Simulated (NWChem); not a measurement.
```tsv
	SMILES	formula	geometry optimised at
A	C/N=C\[SiH3]	C2H7NSi	B3LYP/6-31G* (spherical d)
B	FB1CC=C1F	C3H3BF2	PBE0/def2-SVP
C	CC#CB(F)F	C3H3BF2	PBE0/def2-SVP
D	CN(C)[SiH]	C2H7NSi, singlet	B3LYP/6-31G* (spherical d)
```

Question: Rank by dipole moment, lowest first, as NWChem gives it at PBE/def2-TZVP. Flexible species stand in one conformer each, which need not be the lowest.

Answer: A (0.94 D), B (1.70 D), D (2.35 D), C (3.16 D)
